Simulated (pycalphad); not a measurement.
**Effect of Zn content in Cu-Zn**

All values are pycalphad results on the COST 507 light-alloy database (1999) (1 atm), not direct measurements. No gas phase is included, though pure Zn would boil below 1313 K. The data set is of 1999 and partly superseded. Phase fractions are per mole of atoms. Diffusion is slow at the low end, where real alloys seldom reach equilibrium.

Q: One of these alloys has its liquidus at 842 K, its solidus at 694 K, and holds HCP_A3 0.61, HCP_ZN 0.39 at 410 K. Which?
A. Cu-91.23Zn (wt.%)
B. Cu-11.67Zn (wt.%)
C. Cu-46.21Zn (wt.%)
D. Cu-68.86Zn (wt.%)

A: A, Cu-91.23Zn (wt.%). The others: Cu-11.67Zn (wt.%), liquidus 1313, solidus 1299; Cu-46.21Zn (wt.%), liquidus 1153, solidus 1146; Cu-68.86Zn (wt.%), liquidus 1081, solidus 972

HCP_A3 is hcp; HCP_ZN is hcp (Zn). In Cu-Zn the hcp model also describes the ε phase near CuZn₄.
